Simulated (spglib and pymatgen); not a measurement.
```cif
data_B4K6O12Tb2
_chemical_formula_sum 'K6 Tb2 B4 O12'
_space_group_name_H-M_alt 'Pnnm'
_space_group_IT_number 58
_space_group_name_Hall '-P 2 2n'
_cell_length_a 6.87722
_cell_length_b 9.48885
_cell_length_c 5.59785
_cell_angle_alpha 90.000
_cell_angle_beta 90.000
_cell_angle_gamma 90.000
loop_
_atom_site_label
_atom_site_type_symbol
_atom_site_symmetry_multiplicity
_atom_site_Wyckoff_symbol
_atom_site_fract_x
_atom_site_fract_y
_atom_site_fract_z
_atom_site_occupancy
K1 K 4 g 0.23291 0.16785 0.50000 1
K2 K 2 d 0.50000 0.00000 0.00000 1
Tb1 Tb 2 a 0.00000 0.00000 0.00000 1
B1 B 4 g 0.26260 0.33388 0.00000 1
O1 O 8 h 0.29860 0.40337 0.21584 1
O2 O 4 g 0.19340 0.19602 0.00000 1
```

Problem. Do the factor-group analysis of the Γ-point phonons.

Solution. Point group mmm, 24 atoms in the primitive cell, 72 modes. Γ = 9Ag + 9B1g + 6B2g + 6B3g + 8Au + 8B1u + 13B2u + 13B3u. Acoustic: B1u + B2u + B3u. IR active: 7B1u + 12B2u + 12B3u. Raman active: 9Ag + 9B1g + 6B2g + 6B3g. Silent: 8Au. (Labels as in phonopy's character tables, standard setting.)

Problem. Can this crystal be polar, piezoelectric or chiral, and how many independent tensor components has it?

Solution. 
| Property | Value |
|---|---|
| Point group | mmm |
| Centre of inversion | yes |
| Chiral (Sohncke) group | no |
| Spontaneous polarisation | forbidden |
| Dielectric tensor | 3 independent; non-zero ε11, ε22, ε33 |
| Piezoelectric tensor | all zero |
| Elastic tensor | 9 independent; non-zero C11, C12, C13, C22, C23, C33, C44, C55, C66 |

(Cartesian frame: a along x, b in the xy plane; Voigt indices.)

Structure: Materials Project mp-1211631, relaxed with DFT. (spglib and pymatgen; tolerance 0.01 Å.)
